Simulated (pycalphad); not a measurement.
Source of the numbers: pycalphad with the COST 507 light-alloy database (1999); pressure 1 atm. The data set is of 1999 and partly superseded. Amounts are mole fractions of atoms. Kinetics are ignored, which matters at the lower temperatures.

Task: Give the equilibrium state of Zn-0.16Cu (at.%) at 47 °C.

Result: 
```
T = 320.00 K, P = 101325 Pa, N = 1 mol of atoms
G = -13397 J/mol, H = 527 J/mol, S = 43.51 J/(mol K)  (SER reference)
chemical potentials (J/mol): Zn -13344, Cu -45960
phase             fraction      x(Zn)      x(Cu)
HCP_ZN              0.9966     0.9989     0.0011
HCP_A3              0.0034     0.8467     0.1533
```

HCP_A3 is hcp; HCP_ZN is hcp (Zn). In Cu-Zn the hcp model also describes the ε phase near CuZn₄.
